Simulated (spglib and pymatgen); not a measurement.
Space group P6₃/mcm (No. 193); a = 6.3810 Å, b = 6.3810 Å, c = 5.6705 Å, α = 90.00°, β = 90.00°, γ = 120.00°

| atom | site | symmetry | x | y | z |
|---|---|---|---|---|---|
| Ti | 2b | -3.m | 0.0000 | 0.0000 | 0.0000 |
| Cl | 6g | m2m | 0.3047 | 0.3047 | 0.7500 |

**Question.** List the spots of the zero-order Laue zone for the beam along [111].

**Answer.** one of each Friedel pair, out to 0.71 1/Å (kinematic intensities, thin crystal, no double diffraction; above 0.5 % of the strongest):

```tsv
hkl	g (1/Å)	d (Å)	I (%)
1 -1 0	0.181	5.526	84
2 -1 -1	0.360	2.781	89
1 -2 1	0.360	2.781	89
2 -2 0	0.362	2.763	6.2
1 1 -2	0.472	2.119	61
2 0 -2	0.505	1.979	23
0 2 -2	0.505	1.979	23
3 -2 -1	0.510	1.960	5.1
2 -3 1	0.510	1.960	5.1
3 -3 0	0.543	1.842	100
3 -1 -2	0.595	1.682	11
1 -3 2	0.595	1.682	11
4 -3 -1	0.676	1.480	1.2
3 -4 1	0.676	1.480	1.2
2 1 -3	0.714	1.401	2.2
1 2 -3	0.714	1.401	2.2
```

Coordinates from mp-571143 of the Materials Project (computed, not measured). By spglib and pymatgen, symprec 0.01 Å.
